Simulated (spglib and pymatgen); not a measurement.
Simulated powder pattern, Co Kα, λ = 1.79026 Å (kinematic, ideal powder, no thermal factors, no anomalous dispersion; the 14 strongest lines at most, above 1 %, up to 2θ = 90°):

```csv
2θ (°),I/Imax (%)
9.72,27
19.51,18
28.16,9.9
32.51,100
38.64,7.7
43.64,37
46.35,11
49.49,35
53.69,8.8
60.47,18
68.08,10
73.10,13
81.81,16
88.69,11
```

Task: To which candidate does the pattern belong?
A. BiTeBr, P3m1 (No. 156), a = b = 4.3096 Å, c = 6.8078 Å, α = β = 90.00°, γ = 120.00°
B. NdTe2Se, Cmcm (No. 63), a = 4.3048 Å, b = 25.9296 Å, c = 4.3004 Å, α = β = γ = 90.00°
C. TlBiSe2, R-3m, hexagonal axes (No. 166), a = b = 4.2823 Å, c = 22.7549 Å, α = β = 90.00°, γ = 120.00°
D. Bi2TeSe2, R-3m, hexagonal axes (No. 166), a = b = 4.2771 Å, c = 31.6964 Å, α = β = 90.00°, γ = 120.00°

Result: D, Bi2TeSe2, R-3m, hexagonal axes (No. 166), a = b = 4.2771 Å, c = 31.6964 Å, α = β = 90.00°, γ = 120.00°

Other candidates: BiTeBr, DFT-relaxed, Materials Project mp-33723; NdTe2Se, DFT-relaxed, Materials Project mp-4437; TlBiSe2, DFT-relaxed, Materials Project mp-29662.

Structure: Materials Project mp-31406, relaxed with DFT. Worked out with spglib and pymatgen to 0.01 Å.
